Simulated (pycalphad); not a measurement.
CALPHAD calculation (pycalphad, COST 507 light-alloy database (1999)), 1 atm. The data set is of 1999 and partly superseded. Diffusion is slow at the low end, where real alloys seldom reach equilibrium.

Al-0.74Mg-1.06Cu (at.%): equilibrium cooling sequence

```json
[
 {"T (°C)": "650.5", "phases above": "liquid", "phases below": "fcc + liquid"},
 {"T (°C)": "588.9", "phases above": "fcc + liquid", "phases below": "fcc"},
 {"T (°C)": "442.6", "phases above": "fcc", "phases below": "ALCU_THETA + fcc"},
 {"T (°C)": "319.6", "phases above": "ALCU_THETA + fcc", "phases below": "ALCU_THETA + fcc + SPHASE"}
]
```

Changes were sought between steps of 25 K, so a narrower field can be missed.

Database names, with the compositions (at.%) that they take in these runs: ALCU_THETA: Al 67 Cu 33; SPHASE: Al 50 Mg 25 Cu 25.
